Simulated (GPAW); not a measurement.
**Collinear magnetic orders of Fe2 Cr2 Fe2 001 with GPAW**

Wanted: the moments of Fe2 Cr2 Fe2 001 and the energy of each order that was tried.

Calculated with GPAW 26.7.0; PBE; plane waves with GPAW's PAW setups, scalar-relativistic.

This is a report of a sequence of runs, with most program output left out.

## (1) Set-up

The cell holds 6 atoms: 4 Fe and 2 Cr. Its edges and angles: a = 2.884 Å, b = 2.884 Å, c = 19.142 Å, α = 90.0°, β = 90.0°, γ = 90.0°. ideal sites on the substrate's mesh, layer spacings from atomic volumes, unrelaxed, 12 A of vacuum. Vacuum lies along c.

## (2) Start 1: ferro ++++

Parallel moments need no larger cell; this start tests for a ferromagnetic state only.

order1.py reads:

```python
import json
import numpy as np
from ase import Atoms
from ase.parallel import paropen, parprint
from gpaw import GPAW

atoms = Atoms(['Fe', 'Fe', 'Cr', 'Cr', 'Fe', 'Fe'],
    cell=[[2.884, 0.0, 0.0],
         [0.0, 2.884, 0.0],
         [0.0, 0.0, 19.1416]],
    scaled_positions=[[0.0, 0.0, 0.313453],
         [0.5, 0.5, 0.38757],
         [0.0, 0.0, 0.462314],
         [0.5, 0.5, 0.537686],
         [0.0, 0.0, 0.61243],
         [0.5, 0.5, 0.686547]],
    pbc=True,
    magmoms=[2.6, 2.6, 0.0, 0.0, 2.6, 2.6])
atoms.calc = GPAW(mode={'name': 'pw', 'ecut': 450},
    xc='PBE',
    kpts={'size': (20, 20, 1), 'gamma': True},
    occupations={'name': 'fermi-dirac', 'width': 0.05},
    convergence={'density': 1e-05, 'energy': 1e-05},
    maxiter=250,
    mixer={'name': 'pulay', 'beta': 0.03, 'nmaxold': 8, 'weight': 100},
    symmetry={'tolerance': 1e-4},
    txt='order1.txt')
e = atoms.get_potential_energy(force_consistent=True)
res = {'free_energy': e, 'energy_sigma0': atoms.get_potential_energy(), 'fermi_energy': atoms.calc.get_fermi_level()}
res['moments'] = atoms.get_magnetic_moments().tolist()
res['total'] = atoms.get_magnetic_moment()
parprint('site moments (muB):', np.round(res['moments'], 3))
parprint(f"total moment: {res['total']:.3f} muB")
parprint(f'free energy: {e:.6f} eV')
atoms.calc.write('order1.gpw')
with paropen('results.json', 'w') as f:
    json.dump(res, f)
```

Command:

```console
> OMP_NUM_THREADS=1 mpirun -n 4 gpaw python order1.py > order1.log
```

It took 7 min on 4 MPI ranks of Arm Neoverse V1, shared host; peak memory 1.1 GiB.

Spin moment in the augmentation sphere by atom:

| atom | spin moment in the augmentation sphere (μB) |
| --- | --- |
| Fe1 | 2.86 |
| Fe2 | 1.89 |
| Cr3 | -0.39 |
| Cr4 | -0.39 |
| Fe5 | 1.89 |
| Fe6 | 2.86 |

Numbers from this step:

```yaml
magnetization: 8.837 μB
final_state: ferrimagnetic
```

After 72 cycles the largest moment stands at 2.86 μB.

## (3) Order 2, typed as antiferro ++--

Another pattern of signs weighs the neighbour shells otherwise.

order2.py is the script of step 2 with these lines changed:

```diff
@@ -17,3 +17,3 @@
     pbc=True,
-    magmoms=[2.6, 2.6, 0.0, 0.0, 2.6, 2.6])
+    magmoms=[2.6, 2.6, 0.0, 0.0, -2.6, -2.6])
 atoms.calc = GPAW(mode={'name': 'pw', 'ecut': 450},
@@ -26,3 +26,3 @@
     symmetry={'tolerance': 1e-4},
-    txt='order1.txt')
+    txt='order2.txt')
 e = atoms.get_potential_energy(force_consistent=True)
@@ -34,3 +34,3 @@
 parprint(f'free energy: {e:.6f} eV')
-atoms.calc.write('order1.gpw')
+atoms.calc.write('order2.gpw')
 with paropen('results.json', 'w') as f:
```

Command:

```console
> OMP_NUM_THREADS=1 mpirun -n 4 gpaw python order2.py > order2.log
```

Wall time 13 min (4 MPI ranks); peak memory 1.1 GiB.

Spin moment in the augmentation sphere by atom:

| atom | spin moment in the augmentation sphere (μB) |
| --- | --- |
| Fe1 | 2.86 |
| Fe2 | 2.04 |
| Cr3 | -1.24 |
| Cr4 | 1.24 |
| Fe5 | -2.04 |
| Fe6 | -2.86 |

Read from the output:

| Property | Result |
| --- | --- |
| magnetization | 0 μB |
| final state | antiferromagnetic |

It lies 8.66 meV a seeded atom under the first start, and its largest moment is 2.86 μB against 2.86 μB.

## (4) Order 3, typed as no spin polarisation

This run holds no moments, which gives a state to set the others against.

nospin.py is the script of step 3 with these lines changed:

```diff
@@ -16,4 +16,3 @@
          [0.5, 0.5, 0.686547]],
-    pbc=True,
-    magmoms=[2.6, 2.6, 0.0, 0.0, -2.6, -2.6])
+    pbc=True)
 atoms.calc = GPAW(mode={'name': 'pw', 'ecut': 450},
@@ -26,11 +25,7 @@
     symmetry={'tolerance': 1e-4},
-    txt='order2.txt')
+    txt='nospin.txt')
 e = atoms.get_potential_energy(force_consistent=True)
 res = {'free_energy': e, 'energy_sigma0': atoms.get_potential_energy(), 'fermi_energy': atoms.calc.get_fermi_level()}
-res['moments'] = atoms.get_magnetic_moments().tolist()
-res['total'] = atoms.get_magnetic_moment()
-parprint('site moments (muB):', np.round(res['moments'], 3))
-parprint(f"total moment: {res['total']:.3f} muB")
 parprint(f'free energy: {e:.6f} eV')
-atoms.calc.write('order2.gpw')
+atoms.calc.write('nospin.gpw')
 with paropen('results.json', 'w') as f:
```

Command:

```console
> OMP_NUM_THREADS=1 mpirun -n 4 gpaw python nospin.py > nospin.log
```

Elapsed: 2 min, on 4 MPI ranks; peak memory 0.88 GiB.

Numbers from this step:

| Item | Value |
| --- | --- |
| final state | non-magnetic (no spin polarisation) |

It lies 610 meV a seeded atom over the first start.

## (5) The states side by side

These are free energies at a smearing of 0.05 eV, so its entropy term is in the differences. They are divided by the number of seeded atoms, so that cells of unlike size compare.

Orders:

```csv
start,final state,typed order kept,energy over the lowest (meV a seeded atom),largest site moment (μB),net moment (μB a primitive cell),mesh matched,CPU time (s)
ferro ++++,ferrimagnetic,yes,8.663,2.865,8.837,yes,1671
antiferro ++--,antiferromagnetic,yes,0,2.858,7.48e-5,yes,3169
no spin polarisation,non-magnetic,-,618.3,0,0,yes,477.4
```

## (6) Results

| Property | Result |
| --- | --- |
| lowest state found | antiferromagnetic (typed antiferro ++--) |
| largest site moment | 2.86 μB |
| next state | ferrimagnetic, 8.66 meV a seeded atom higher |
| energy gained by spin polarisation | 618 meV a seeded atom |

What this shows: The lowest state found is antiferromagnetic, reached from the start antiferro ++--, with moments up to 2.86 μB. The next state costs 8.7 meV a seeded atom. This is the lowest of 3 finished starts, no proof of the ground state.

[Logs and program files are shortened in this print: banners, set-up blocks, solver, clock and traceback lines can be left out without a mark of their own.]

[Logs are printed without paths, hosts, clocks, repeated set-up lines and the standing remarks that a program may print on its own settings, such as how far it seeks lower states.]

[Hosts, paths, dates, database ids (printed as entryN), source tags and the programs' standing remarks are cut or masked in the printed files.]

[Where a cell is said to come from a database of computed structures, the database is the Materials Project.]
